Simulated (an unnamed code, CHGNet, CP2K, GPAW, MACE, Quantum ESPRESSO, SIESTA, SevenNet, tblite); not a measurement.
# Ge(100) slab, H on the bottom face, dimerised (64 atoms) in tblite

Wanted: tblite inputs and outputs for Ge(100) slab, H on the bottom face, dimerised (64 atoms), checked against a plane-wave reference.

Calculated with tblite 0.8.0; the method is named at each step.

## Step 1: The starting structure

The cell holds 64 atoms: 48 Ge and 16 H. Its edges and angles: a = 16.003 Å, b = 8.002 Å, c = 17.956 Å, α = 90.0°, β = 90.0°, γ = 90.0°. It derives from Ge (diamond-structure). Diamond-structure Ge (a = 5.658 Å), (100) slab of 6 atomic planes, 4 x 2 surface cells, H on the broken bonds of the bottom face, 10 Å of vacuum; top atoms paired into dimers, p(2x2) buckling; displaced by a Gaussian of 0.02 Å. Then every atom was moved at random, 0.02 Å r.m.s. a Cartesian component (hydrogen 0.6 of that). Regions: slab, 48 atoms (48 Ge); hydrogen, 16 atoms (16 H). Vacuum lies along c.

The yardstick, on the same geometry:

- method: Kohn-Sham DFT, PBE, SSSP efficiency 1.3.0 pseudopotentials, plane waves (Quantum ESPRESSO 7.5); sssp-pbe-1.3.0-efficiency, cutoffs 45/360 Ry, Γ point
- r.m.s. force component: 0.6118 eV/Å
- longest force: 3.712 eV/Å
- time: 4.7 min on 4 MPI ranks of Arm Neoverse V2, shared host
- CPU time: 19 min

## Step 2: GFN1-xTB

Method: GFN1-xTB tight binding, diagonalisation.

Contents of run.py:

```python
import numpy as np
from ase.io import read
from tblite.ase import TBLite

atoms = read("structure.xyz")
atoms.calc = TBLite(method="GFN1-xTB", electronic_temperature=580, accuracy=1.0, max_iterations=250, mixer_damping=0.1, verbosity=1)
energy = atoms.get_potential_energy()
forces = atoms.get_forces()
print(f"energy {energy:.6f} eV")
print("forces (eV/A)")
for i, (a, f) in enumerate(zip(atoms, forces)):
    print(f"{i:4d} {a.symbol:2s} {f[0]:10.5f} {f[1]:10.5f} {f[2]:10.5f}")
print("charges (e)")
print(np.array2string(atoms.get_charges(), precision=4, suppress_small=True, max_line_width=110, threshold=100000))
```

Contents of structure.xyz:

```xyz
64
Lattice="16.00324 0.00000 0.00000 0.00000 8.00162 0.00000 0.00000 0.00000 17.95585" Properties=species:S:1:pos:R:3 pbc="T T T"
Ge 2.01737 2.00449 5.86564
Ge 0.03441 1.97632 7.25632
Ge 0.00016 3.99505 8.70033
Ge 2.01465 0.05273 10.09945
Ge 2.01529 2.01265 11.55603
Ge 0.01008 2.81681 12.91618
Ge 2.04393 5.98313 5.89042
Ge 0.01568 6.01298 7.28361
Ge 15.98692 7.99306 8.71828
Ge 2.06058 4.03498 10.09334
Ge 1.97832 5.99297 11.62605
Ge 0.08482 5.20169 12.26259
Ge 6.04714 2.02657 5.85002
Ge 4.00673 1.96984 7.31503
Ge 4.02353 3.98337 8.71577
Ge 6.03834 7.99578 10.13195
Ge 6.03386 1.99816 11.57075
Ge 4.01185 2.76888 12.27965
Ge 6.05499 6.00658 5.89203
Ge 4.06466 6.01970 7.27248
Ge 4.07170 7.96657 8.72744
Ge 5.98089 3.99017 10.11381
Ge 6.01130 5.95929 11.52532
Ge 3.99633 5.19289 12.90271
Ge 10.02251 1.98296 5.85684
Ge 8.02739 1.97904 7.30713
Ge 8.02466 3.96464 8.73857
Ge 10.00443 7.96457 10.09155
Ge 10.01755 1.92799 11.58332
Ge 8.02338 2.77208 12.96556
Ge 10.03083 5.98569 5.87031
Ge 8.08564 6.05883 7.29833
Ge 8.05795 7.96161 8.71900
Ge 10.05228 4.00057 10.09927
Ge 10.01131 5.93584 11.54956
Ge 8.04147 5.20089 12.23853
Ge 14.01036 1.96776 5.87084
Ge 12.02163 2.00129 7.26404
Ge 12.01779 4.06946 8.72205
Ge 13.94794 7.94481 10.15637
Ge 14.03372 1.98280 11.54274
Ge 11.99891 2.78392 12.30981
Ge 14.03836 5.95625 5.89239
Ge 12.05588 5.95809 7.34143
Ge 12.01875 0.01088 8.72205
Ge 14.01228 3.99329 10.12961
Ge 13.99947 6.01394 11.52801
Ge 12.03732 5.24370 12.95694
H 2.02825 0.74727 4.98688
H 2.01081 3.23073 5.00286
H 2.04825 7.27467 5.03033
H 2.04697 4.74000 4.97377
H 6.04954 0.78336 4.99424
H 5.98409 3.22065 4.98706
H 6.02698 7.23394 4.98670
H 6.02346 4.71543 5.02315
[... 4 atom lines left out ...]
H 14.00460 0.76279 5.00968
H 13.97819 3.24370 4.99191
H 14.00540 7.20802 5.05996
H 14.02252 4.76032 5.03967
```

The run is started by

```console
$ OMP_NUM_THREADS=1 python run.py > output.txt
```

The log of the run:

```text
------------------------------------------------------------
  cycle        total energy    energy error   density error
------------------------------------------------------------
      1     -85.35444203469  -8.5571157E+01   3.9048432E-01
      2     -87.87043470802  -2.5159927E+00   2.7428889E-01
      3     -88.82769590183  -9.5726119E-01   1.7789979E-01
      4     -89.11455280053  -2.8685690E-01   1.5422390E-01
      5     -88.67668094376   4.3787186E-01   1.1786200E-01
      6     -89.01482349725  -3.3814255E-01   4.9569992E-02
      7     -89.17647206523  -1.6164857E-01   1.1336805E-02
      8     -89.17695386224  -4.8179701E-04   9.2902254E-03
      9     -89.17603455091   9.1931133E-04   6.2406664E-03
     10     -89.17806259552  -2.0280446E-03   2.5195727E-03
     11     -89.17832094993  -2.5835441E-04   1.5850638E-03
     12     -89.17836422942  -4.3279490E-05   1.0496724E-03
     13     -89.17838114797  -1.6918555E-05   3.4701530E-04
     14     -89.17837307218   8.0757883E-06   4.0034551E-04
     15     -89.17837736492  -4.2927366E-06   2.5600162E-04
     16     -89.17838189067  -4.5257479E-06   5.4921271E-05
     17     -89.17838218028  -2.8960723E-07   3.0643982E-05
     18     -89.17838220198  -2.1702107E-08   2.5943166E-05
     19     -89.17838220262  -6.4505912E-10   1.3266601E-05
------------------------------------------------------------
energy -2426.667383 eV
forces (eV/A)
   0 Ge    0.17923   -0.44255    0.47010
   1 Ge   -0.23495    0.13779   -0.19356
   2 Ge    0.19587   -0.19489   -0.28207
   3 Ge    0.04388   -0.47056    0.18165
   4 Ge   -1.98601   -0.37582   -0.32731
   5 Ge    0.05127   -0.69804    0.35714
   6 Ge   -0.03516    0.23254    0.16088
   7 Ge    0.20417   -0.22208   -0.34147
   8 Ge   -0.06138    0.13646    0.07071
   9 Ge   -0.49997   -0.18853   -0.22167
  10 Ge    4.44837    2.09440   -1.40971
  11 Ge   -3.70072   -1.65723    1.33828
  12 Ge   -0.24292   -0.59915    1.17386
  13 Ge    0.22232    0.05952   -0.69749
  14 Ge    0.07720    0.36210   -0.71971
  15 Ge    0.19330   -0.06845    0.12571
  16 Ge    1.69041   -0.49883   -0.06864
  17 Ge    0.33119    0.94010    0.90048
  18 Ge    0.23342   -0.24453    0.22033
  19 Ge   -0.13836   -0.42663   -0.24944
  20 Ge   -0.36095    0.15992   -0.01826
  21 Ge    0.28514   -0.21653   -0.52007
  22 Ge   -1.61480    0.72006    0.05275
  23 Ge    0.14623    0.52651    0.43911
[...]
56 H     0.00956    1.03342   -0.21040
  57 H    -0.02819   -1.37857   -0.02433
  58 H     0.04407   -1.10940   -0.04281
  59 H    -0.06064    0.89016   -0.16844
  60 H    -0.04239    0.56592   -0.42110
  61 H    -0.01581   -1.41057    0.05700
  62 H    -0.00883   -0.90745   -0.18364
  63 H     0.04565    0.47857   -0.45815
charges (e)
[ 0.116  -0.0311 -0.0519  0.0589 -0.072   0.0186  0.1204 -0.0367 -0.0307  0.0478 -0.0832  0.1175  0.1122
 -0.0396 -0.0484  0.0551 -0.0682  0.1165  0.1184 -0.0288 -0.0277  0.0336 -0.0763  0.0275  0.1139 -0.0437
 -0.0453  0.05   -0.0689  0.023   0.1152 -0.0309 -0.0228  0.0377 -0.0857  0.1184  0.1169 -0.0378 -0.0375
  0.0595 -0.0716  0.1242  0.1063 -0.0386 -0.034   0.0291 -0.0707  0.0346 -0.0441 -0.0401 -0.0471 -0.0436
 -0.0476 -0.0353 -0.0455 -0.0469 -0.0394 -0.0424 -0.0457 -0.0394 -0.0408 -0.049  -0.0475 -0.0352]
```

Banners, paths, timers and routine set-up lines are dropped from the logs unmarked, and long logs keep their key lines alone; longer cuts are marked.

Numbers from this run, and their distance from the reference:

```yaml
r_m_s_force_component: 0.7836 eV/Å
r_m_s_difference_of_force_components: 318.4 meV/Å
longest_difference_of_force_vectors: 1438 meV/Å
force_difference_over_r_m_s_force: 52.05 %
slope_of_forces_against_the_reference_s: 1.185
correlation_of_force_components: 0.925
```

Length of the force difference by element (eV/Å):

```tsv
element	atoms	mean	most
Ge	48	0.30	1.4
H	16	0.84	0.99
```

A closer look about Ge33, picked at random: 9 atoms, nearest first, numbered in the order of the input, with positions taken from that point.

```tsv
atom	x	y	z	distance (Å)	bonds	Mulliken charge (e)	Fx	Fy	Fz (eV/Å)
Ge33	0.00	0.00	0.00	0.00	4	-0.02	-0.49	0.70	0.02
Ge32	0.03	-1.90	-1.42	2.37	4	-0.03	-0.36	-1.04	-0.56
Ge28	1.95	0.00	1.37	2.38	4	0.05	0.37	-0.16	0.47
Ge26	-0.03	2.02	-1.41	2.46	4	-0.04	0.06	0.03	-0.52
Ge16	-2.02	0.03	1.41	2.47	4	0.06	0.19	-0.07	0.13
Ge45	3.96	0.05	0.00	3.96	4	-0.03	-0.20	-0.20	-0.30
Ge19	-2.00	-1.96	-2.83	3.98	4	0.12	0.23	-0.24	0.22
Ge21	-3.99	0.00	0.01	3.99	4	-0.03	-0.36	0.16	-0.02
Ge31	1.97	-1.98	-2.85	3.99	4	0.12	0.46	0.31	0.62
```

Atoms are counted from 1 here, from 0 in the log.

Forces lie 52 % from the reference's.

The difference per atom is largest on H (0.84 eV/Å on average, against 0.30 on Ge).

Left out of this page: tblite IPEA1-xTB (killed or ended with an error).

## Step 3: Results

| Quantity | Value |
| --- | --- |
| force difference from the reference | tblite GFN1-xTB, 52 % |

Tight binding differs by 52 % (tblite GFN1-xTB); it is another model, with fitted parameters of its own, and the xTB methods hold dispersion. Periodic xTB results under one method name differ between programs and library versions. The runs have no spin polarisation, so any moments at edges, vacancies or dangling bonds can't form. The electronic-structure runs sample only Γ, in a cell whose shortest periodic width is 8 Å, which is coarse for a cell with partly filled levels.

[Also dropped from logs without a mark: logging warnings of Python, and SIESTA's first energy breakdown and zero terms.]

[Logs are printed without paths, hosts, clocks, repeated set-up lines and the standing remarks that a program may print on its own settings, such as how far it seeks lower states.]

[Hosts, paths, dates, database ids (printed as entryN), source tags and the programs' standing remarks are cut or masked in the printed files.]
